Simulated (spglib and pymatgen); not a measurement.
Nd12(MnC3)5: hexagonal, a = 10.7693 Å, b = 10.7693 Å, c = 5.3305 Å, α = 90.00°, β = 90.00°, γ = 120.00°.

**Question.** Give the spacings of the planes (0 -2 3) and (0 2 -1) and the angle between them.

**Answer.** d(0 -2 3) = 1.660 Å, d(0 2 -1) = 3.510 Å, angle between normals 152.0°; both lie in the zone [-1 0 0].

**Question.** Compute d for (3 -1 0) and (-2 -1 3) and their interplanar angle.

**Answer.** d(3 -1 0) = 3.525 Å, d(-2 -1 3) = 1.587 Å, angle between normals 110.7°; both lie in the zone [-3 -9 -5].

**Question.** Give the spacings of the planes (-1 3 2) and (110) and the angle between them.

**Answer.** d(-1 3 2) = 2.126 Å, d(110) = 5.385 Å, angle between normals 66.7°; both lie in the zone [-1 1 -2].

The structure is the DFT-relaxed one (GGA, GGA+U or r2SCAN) of Materials Project entry mp-1210168. (spglib and pymatgen; tolerance 0.01 Å.)
